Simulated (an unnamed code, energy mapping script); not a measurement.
# Ni2H: J from the energies of magnetic orders, part 2 of 2

Aim: the exchange couplings of Ni2H from the energies of a few collinear orders, and the ordering temperature that they give.

r²SCAN; plane waves, collinear spin, no spin–orbit coupling.

So far. Step 4 (Parallel start in cell B (6 atoms)): The run ends ferromagnetic. For each magnetic atom its energy differs from the parallel run of the first cell by 0.16 meV, an error that one common reference would have brought in. Step 5 (Order 4: compensated +−−+, cell B of 6 atoms): The run ends antiferromagnetic, 13.83 meV a magnetic atom above the parallel order of its cell (energies taken at zero occupation width, not the printed F).

**7. Uncompensated +++− start in cell B (6 atoms)**

Reversing part of the moments probes the couplings between the two sets.

The input, input.yaml:

```yaml
crystal:
  lattice:
    - [-2.643, 0.0, 0.0]
    - [0.0, 4.577810284, 0.0]
    - [1.3215, -2.288905142, -4.308]
  atoms:
    - { symbol: Ni, position: [0.8835, 0.216833334, 0.767], spin: 1.0 }
    - { symbol: Ni, position: [0.3835, 0.716833333, 0.767], spin: 1.0 }
    - { symbol: Ni, position: [0.1165, 0.783166666, 0.233], spin: 1.0 }
    - { symbol: Ni, position: [0.6165, 0.283166667, 0.233], spin: -1.0 }
    - { symbol: H, position: [0.0, 0.0, 0.0] }
    - { symbol: H, position: [0.5, 0.5, 0.0] }
magnetization:
  spin_polarized: true
kpoints:
  mp_grid: { grid: [15, 10, 15] }
hamiltonian:
  xc: r2scan
scf:
  occupations: { method: fermi_dirac, width: 0.1 }
output:
  eigenvalues: true
```

Launch:

```bash
$ dft run input.yaml --threads 4 --pin off --max-ram 8192MiB --backend cpu --events-out ev --progress --plain --runs-dir out
```

Numbers of over 12 decimals in the logs are rounded to 6 here.

The program printed:

```text
Engine: dft, aarch64-unknown-linux-gnu
Pseudopotentials: kind: paw
Pseudopotential: Ni, paw, valence charge 18, recommended cutoff 500 eV (meta_gga), Ni.paw
Pseudopotential: H, paw, valence charge 1, recommended cutoff 500 eV (meta_gga), H.paw
Functional definition: r2SCAN
  parameter k0 = 0.174
  parameter k1 = 0.065
  parameter a1 = 4.9479
  exchange = r2scan_x(k0 = k0, k1 = k1, a1 = a1)
  correlation = r2scan_c
Crystal: 6 atoms, lattice volume = 52.123 Å³
[...]
SCF iter  26: F=—  HF=-23412.287685 eV  |F-HF|=—  |Δ(HF+E_count)|=   5.92e-6  Δρ=5.72e-5 (↑3.99e-5 ↓5.72e-5)  dr2=7.82e-7  dr2_τ=9.29e-9  dr2_m=2.51e-7  M=1.778 μB ∫|m|=2.154 μB  β_m=1.00  ethr=2.03e-9  ⟨swp⟩=2.0  Hψ=102867  notcnv=0  defer=2698  κ⁻¹=6.8e-5(r=8)
SCF iter  27: F=—  HF=-23412.287690 eV  |F-HF|=—  |Δ(HF+E_count)|=   4.74e-6  Δρ=5.83e-5 (↑3.32e-5 ↓5.83e-5)  dr2=5.29e-7  dr2_τ=5.92e-9  dr2_m=4.61e-7  M=1.778 μB ∫|m|=2.153 μB  β_m=1.00  ethr=1.06e-9  ⟨swp⟩=2.0  Hψ=103125  notcnv=0  defer=2698  κ⁻¹=2.5e-4(r=8)
Error: SIGTERM received: cancelled by the caller after 27 completed SCF iterations
```

It took 5.6 min on 4 threads of Arm Neoverse V2, shared host; peak memory 2.6 GiB.

The run was stopped unfinished when the time set aside for it ran out, so what it printed is not taken as a result.

**8. Order 7: parallel, cell C of 6 atoms**

A new cell needs its own zero of energy.

This run holds the same structure in another cell (b 4.578 → 4.308 Å, c 5.054 → 4.578 Å, α 116.9 → 90.0°, β 105.2 → 90.0°).

input.yaml, the sections that differ from step 7:

```yaml
crystal:
  lattice:
    - [-2.643, 0.0, 0.0]
    - [0.0, 0.0, -4.308]
    - [0.0, -4.577810284, 0.0]
  atoms:
    - { symbol: Ni, position: [0.500000001, 0.767, 0.166666666], spin: 1.0 }
    - { symbol: Ni, position: [0.0, 0.767, 0.666666666], spin: 1.0 }
    - { symbol: Ni, position: [0.0, 0.233, 0.333333334], spin: 1.0 }
    - { symbol: Ni, position: [0.499999999, 0.233, 0.833333334], spin: 1.0 }
    - { symbol: H, position: [0.5, 0.0, 0.5] }
    - { symbol: H, position: [0.0, 0.0, 0.0] }
kpoints:
  mp_grid: { grid: [14, 9, 9] }
# magnetization, hamiltonian, scf, output: as in step 7
```

The program printed:

```text
[...]
Crystal: 6 atoms, lattice volume = 52.123 Å³
Basis set: ecut = 500 eV, 1331 PW (Γ), exchange–correlation on 80×128×144 points (64 copies of the dense FFT grid, shifted against one another)
Bands: 47, of which v1, the nominal top of the filled ones, is band 37 counted from 1 (36 counted from 0)
Symmetry: 8 space group operations
[...]
k-points: 328 of 1134
[...]
k-point 0 ↑: bands = [... 33 lower, 14.3066, 14.3071, 14.3510, 14.4558, 14.4900, 15.1202, 17.0730, 19.3016, ... 6 higher]
  k-point 1 ↑: bands = [... 33 lower, 14.3003, 14.3188, 14.4219, 14.4798, 14.5606, 14.8527, 17.5907, 19.3240, ... 6 higher]
  k-point 2 ↑: bands = [... 33 lower, 14.1616, 14.2983, 14.3483, 14.4182, 14.4745, 15.1548, 18.5921, 19.3952, ... 6 higher]
  k-point 327 ↓: bands = [... 33 lower, 15.0522, 15.2223, 15.2223, 16.0572, 16.0572, 17.0186, 17.0186, 20.7707, ... 6 higher]
[key lines of the parts left out:]
SCF converged after 20 iterations
Magnetization: 1.7663 μB (37.8831 up, 36.1169 down)
Free energy (F): -23412.287476 eV
Fermi energy:    15.169765 eV
```

It took 88 s on 4 threads; peak memory 1.6 GiB.

The run ends ferromagnetic. For each magnetic atom its energy differs from the parallel run of the first cell by 0.22 meV, an error that one common reference would have brought in.

**9. Order 8: compensated +−−+, cell C of 6 atoms**

Reversing part of the moments probes the couplings between the two sets.

input.yaml, the sections that differ from step 8:

```yaml
crystal:
  lattice:
    - [-2.643, 0.0, 0.0]
    - [0.0, 0.0, -4.308]
    - [0.0, -4.577810284, 0.0]
  atoms:
    - { symbol: Ni, position: [0.500000001, 0.767, 0.166666666], spin: 1.0 }
    - { symbol: Ni, position: [0.0, 0.767, 0.666666666], spin: -1.0 }
    - { symbol: Ni, position: [0.0, 0.233, 0.333333334], spin: -1.0 }
    - { symbol: Ni, position: [0.499999999, 0.233, 0.833333334], spin: 1.0 }
    - { symbol: H, position: [0.5, 0.0, 0.5] }
    - { symbol: H, position: [0.0, 0.0, 0.0] }
# magnetization, kpoints, hamiltonian, scf, output: as in step 8
```

The program printed:

```text
Engine: dft, aarch64-unknown-linux-gnu
Pseudopotentials: kind: paw
Pseudopotential: Ni, paw, valence charge 18, recommended cutoff 500 eV (meta_gga), Ni.paw
Pseudopotential: H, paw, valence charge 1, recommended cutoff 500 eV (meta_gga), H.paw
Functional definition: r2SCAN
  parameter k0 = 0.174
  parameter k1 = 0.065
  parameter a1 = 4.9479
  exchange = r2scan_x(k0 = k0, k1 = k1, a1 = a1)
  correlation = r2scan_c
[...]
k-point 1 ↑: bands = [... 33 lower, 14.6948, 14.6991, 14.7924, 14.8942, 14.8965, 15.2287, 17.7868, 19.5395, ... 6 higher]
  k-point 2 ↑: bands = [... 33 lower, 14.5489, 14.6887, 14.7286, 14.8088, 14.8651, 15.4255, 18.7585, 19.6021, ... 6 higher]
  k-point 327 ↓: bands = [... 33 lower, 14.7161, 14.8765, 14.8766, 15.8150, 15.8150, 16.8887, 16.8888, 20.6488, ... 6 higher]
End of that report.
Error: SIGTERM received: cancelled by the caller after 0 completed passes of a stability check
[key lines of the parts left out:]
Magnetization: 0.0000 μB (37.0000 up, 37.0000 down)
Free energy (F): -23412.231923 eV
Fermi energy:    15.007151 eV
```

The job ended after 68 s (4 threads; peak memory 1.4 GiB).

The run was stopped unfinished when the time set aside for it ran out, so what it printed is not taken as a result.

**10. From energies to couplings**

Each energy difference is a sum of couplings weighted by the pairs that the order reverses. A few near shells are fitted to the differences by least squares. Energies are those extrapolated to zero occupation width, not the free energies F.

The orders that converged (zero: parallel moments in the same cell):

```csv
order,atoms,energy (meV a magnetic atom),moments (μB),moments kept as typed,opposed neighbours at 2.52 Å
parallel in cell A,3,0.00,0.48,yes,0
compensated +− in cell A (typed; ended ferromagnetic),3,0.00,0.48,no,3
parallel in cell B,6,0.00,0.48,yes,0
compensated +−−+ in cell B,6,13.83,0.18,yes,1
parallel in cell C,6,0.00,0.47,yes,0
```

The Heisenberg fit (each pair counts twice, positive J is ferromagnetic):

```csv
pair,distance (Å),neighbours,J (meV)
Ni–Ni,2.52,3,6.92
```

These orders cannot tell some unfitted shells from fitted ones: the value at 2.52 Å holds J(2.52) + 4 J(2.64) + 2 J(2.76) + 3 J(3.65); other unfitted shells add to the values wholly or in part. No temperature is drawn.

Limits of this fit: the pairs at 2.64 and 2.76 Å are left out of the fit, though near enough to matter; moments change by up to 62 % between orders; some orders lost their moments or signs, so no temperature is drawn from a model of fixed moments; one energy difference fixes this value, which holds the part of every shell that the order reverses; 4 of the orders did not finish or lost their signs.

**11. Outcome**

```
lowest order tried                                              : parallel
largest fitted value (a combination of shells), Ni–Ni at 2.52 Å : 6.92 meV
```

In words: Of the orders tried, Ni2H prefers parallel moments under r²SCAN. How the layers stack magnetically is not fixed by these couplings. Orders that were not tried, spirals among them, may lie lower. The largest fitted value is 6.9 meV, at 2.52 Å. It is a combination of shells that these orders cannot split, so neither its size nor its sign can be laid on that pair alone. The orders also reverse pairs at 2.64, 2.76 and 3.65 Å, which are not fitted, so the fitted values hold their part too. No fitted order reverses the pairs at 3.82 Å, so their coupling is unknown and is set to zero in the model. 1 energy difference fixes 1 coupling with none to spare, so the fit tests nothing. In the fitted orders moments change by up to 62 % against the parallel run of the same cell, so a model of fixed spins is doubtful here. Orders that lost their signs are left out of the fit. The pairs at 2.64 and 2.76 Å are nearer than the strongest fitted shell or at most 15 % farther, and these orders do not fix their coupling, so no ordering temperature is given. Every order is gapless on its mesh at this level. In a metal exchange reaches farther, and a short model of fixed moments is less apt. With a near shell that the orders cannot separate, no temperature is given. Some orders lost their moments or signs, so a model of fixed moments fits this crystal badly and no temperature is given.

[Logs and program files are shortened in this print: banners, set-up blocks, solver, clock and traceback lines can be left out without a mark of their own.]

[Logs are printed without paths, hosts, clocks, repeated set-up lines and the standing remarks that a program may print on its own settings, such as how far it seeks lower states.]

[Hosts, paths, dates, database ids (printed as entryN), source tags and the programs' standing remarks are cut or masked in the printed files.]

[Where a cell is said to come from a database of computed structures, the database is the Materials Project.]
